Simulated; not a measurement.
## Relaxation of the atoms of Nb3Al2Mo3 (R32, 8 atoms in the cell) at several settings

```xyz
8
Lattice="3.6105 2.0845 2.9300 -3.6105 2.0845 2.9300 0.0000 -4.1690 2.9300" Properties=species:S:1:pos:R:3 pbc="T T T"
Al     0.0000     0.0000     6.6090
Al     0.0000     0.0000     2.1809
Nb    -1.8323     0.0000     4.3949
Nb     0.9162    -1.5868     4.3949
Nb     0.9162     1.5868     4.3949
Mo    -1.8072     2.0845     2.9300
Mo    -0.9016    -2.6074     2.9300
Mo     2.7089     0.5229     2.9300
```

Base: PBEsol, default PAW files made with PBE run with an electronic-structure code. Its settings: basis.ecutwfc = 30.9 Ry; kpoints.mp_grid.grid = 5 5 5; hamiltonian.xc = pbesol; hamiltonian.pseudopotentials = {kind: paw} (the program's default PAW files); scf.occupations.method = fermi_dirac; scf.occupations.width = 0.0037 Ry. Starting volume 16.54 Å³ per atom.

Each line gives the change from the base single point and the result:

- atoms moved at random; relax: default → atoms; relax.f_tol: default → 0.005 eV/Å: pressure -7.14 GPa; relaxation steps 4; free energy against the base single point -0.2 meV/atom.
- atoms moved at random; scf.convergence.dr2_threshold: default (1e-07 eV) → 0.001 eV; relax: default → atoms; relax.f_tol: default → 0.03 eV/Å: pressure -7.14 GPa; largest force (vector length) 0.009 eV/Å; relaxation steps 3; free energy against the base single point -0.2 meV/atom.
- atoms moved at random; relax: default → atoms; relax.f_tol: default → 0.03 eV/Å: pressure -7.14 GPa; largest force (vector length) 0.009 eV/Å; relaxation steps 3; free energy against the base single point -0.2 meV/atom.

The starting cell comes from a database of computed structures (which also holds hypothetical and non-ambient phases and stackings), without a prior relaxation at this level. Spin polarisation is off. The program's pressure includes its estimate of the finite-basis (Pulay) stress.

Keys are those of the program.
